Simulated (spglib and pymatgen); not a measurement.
# BiSeClO3 in P2₁2₁2₁

Space group P2₁2₁2₁ (No. 19); a = 6.450 Å, b = 7.932 Å, c = 8.648 Å, α = 90.00°, β = 90.00°, γ = 90.00°

| atom | site | symmetry | x | y | z |
|---|---|---|---|---|---|
| Bi | 4a | 1 | 0.0335 | 0.3034 | 0.6708 |
| Se | 4a | 1 | 0.1506 | 0.4053 | 0.0503 |
| Cl | 4a | 1 | 0.2574 | 0.0148 | 0.6463 |
| O | 4a | 1 | 0.3819 | 0.3909 | 0.1489 |
| O | 4a | 1 | 0.1647 | 0.6231 | 0.0334 |
| O | 4a | 1 | 0.7369 | 0.1577 | 0.1275 |

### Question
Generate every atomic position in the conventional cell.

### Answer
24 atoms, in fractional coordinates:

| atom | x | y | z |
|---|---|---|---|
| Bi | 0.0335 | 0.3034 | 0.6708 |
| Bi | 0.4665 | 0.6966 | 0.1708 |
| Bi | 0.5335 | 0.1966 | 0.3292 |
| Bi | 0.9665 | 0.8034 | 0.8292 |
| Se | 0.1506 | 0.4053 | 0.0503 |
| Se | 0.3494 | 0.5947 | 0.5503 |
| Se | 0.6506 | 0.0947 | 0.9497 |
| Se | 0.8494 | 0.9053 | 0.4497 |
| Cl | 0.2426 | 0.9852 | 0.1463 |
| Cl | 0.2574 | 0.0148 | 0.6463 |
| Cl | 0.7426 | 0.5148 | 0.8537 |
| Cl | 0.7574 | 0.4852 | 0.3537 |
| O | 0.1181 | 0.6091 | 0.6489 |
| O | 0.3819 | 0.3909 | 0.1489 |
| O | 0.6181 | 0.8909 | 0.3511 |
| O | 0.8819 | 0.1091 | 0.8511 |
| O | 0.1647 | 0.6231 | 0.0334 |
| O | 0.3353 | 0.3769 | 0.5334 |
| O | 0.6647 | 0.8769 | 0.9666 |
| O | 0.8353 | 0.1231 | 0.4666 |
| O | 0.2369 | 0.3423 | 0.8725 |
| O | 0.2631 | 0.6577 | 0.3725 |
| O | 0.7369 | 0.1577 | 0.1275 |
| O | 0.7631 | 0.8423 | 0.6275 |

Structure: Materials Project mp-556378, relaxed with DFT. Worked out with spglib and pymatgen to 0.01 Å.
